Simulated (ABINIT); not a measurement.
Planning a run of ABINIT 10.8.3 on SiO2 (P3_221). The input:

```
acell 3*1.0 Angstrom
rprim 
  4.916359999971 0.000000000007 0.000000000000
  -2.458179999991 4.257692654122 0.000000000000
  0.000000000000 0.000000000000 5.408400000000
ntypat 2
znucl 14 8
natom 9
typat 1 1 1 2 2 2 2 2 2
xred 
  0.469730000000 0.000000000000 0.666666666667
  0.000000000000 0.469730000000 0.333333333333
  0.530270000000 0.530270000000 -0.000000000000
  0.413540000000 0.267580000000 0.785580000000
  0.732420000000 0.145960000000 0.452246666667
  0.854040000000 0.586460000000 0.118913333333
  0.267580000000 0.413540000000 0.214420000000
  0.145960000000 0.732420000000 0.547753333333
  0.586460000000 0.854040000000 0.881086666667
pp_dirpath "pseudos"
pseudos "Si.upf, O.upf"
ecut 36
ngkpt 3 3 2
nshiftk 1
shiftk 0 0 0
kptopt 1
chksymbreak 0
istwfk *1
occopt 1
irdwfk 1
optdriver 4
nband 216
gwcalctyp 0
ecutsigx 36
symsigma 1
nkptgw 3
kptgw 
  0.3333333333 0.3333333333 0.0000000000
  0.0000000000 0.0000000000 0.0000000000
  0.0000000000 0.0000000000 0.5000000000
bdgw 
  22 26
  23 27
  22 26
ecuteps 5.7
irdscr 1
ppmodel 1
indata_prefix "in"
outdata_prefix "out"
tmpdata_prefix "tmp"
```

```sh
OMP_NUM_THREADS=1 mpirun -n 4 abinit run.abi > log
```

Q: Estimate wall time and host memory on 4 MPI ranks of Arm Neoverse V2, shared host.

It took 57 s; on shared hardware allow 28 s to 1.9 min. Peak host memory was 2.1 GiB.

[Paths, hosts, dates, memory and timing lines, banners, echoed tables and standing remarks are left out of the program output.]

[Logs are printed without paths, hosts, clocks, repeated set-up lines and the standing remarks that a program may print on its own settings, such as how far it seeks lower states.]

[Runs of the session that timed out or met a known fault of the program may be left out.]

[Hosts, paths, dates, database ids (printed as entryN), source tags and the programs' standing remarks are cut or masked in the printed files.]

[G0W0 gaps are taken among the corrected bands and points alone; a level outside them can change the order at an edge.]

[Where the unnamed code stands beside ABINIT at settings called matched, ABINIT's density can come from a denser mesh and the files from another edition; pairs whose starting gaps differed by over 0.03 eV were left out, so agreement reads better than it is.]
